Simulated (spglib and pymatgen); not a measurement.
Space group P4₂/mnm (No. 136); a = 9.638 Å, b = 9.638 Å, c = 4.977 Å, α = 90.00°, β = 90.00°, γ = 90.00°

```csv
atom,site,symmetry,x,y,z
Mo,4f,m.2m,0.3924,0.3924,0.0000
Mo,8i,m..,0.1296,0.4605,0.0000
Mo,8j,..m,0.1777,0.1777,0.2561
Ru,2a,m.mm,0.0000,0.0000,0.0000
Ru,8i,m..,0.0666,0.7345,0.0000
```

Question: List the spots of the zero-order Laue zone for the beam along [001].

Answer: one of each Friedel pair, out to 0.46 1/Å (kinematic intensities, thin crystal, no double diffraction; above 0.5 % of the strongest):

```
hkl     g (1/Å)  d (Å)  I (%)
------  -------  -----  -----
310       0.328  3.048    0.6
3 -1 0    0.328  3.048    0.6
130       0.328  3.048    0.6
1 -3 0    0.328  3.048    0.6
400       0.415  2.409    1.8
040       0.415  2.409    1.8
410       0.428  2.338     99
4 -1 0    0.428  2.338     99
140       0.428  2.338     99
1 -4 0    0.428  2.338     99
330       0.440  2.272    100
3 -3 0    0.440  2.272    100
420       0.464  2.155    1.2
4 -2 0    0.464  2.155    1.2
240       0.464  2.155    1.2
2 -4 0    0.464  2.155    1.2
```

The structure is the DFT-relaxed one (GGA, GGA+U or r2SCAN) of Materials Project entry mp-1193202. (spglib and pymatgen; tolerance 0.01 Å.)
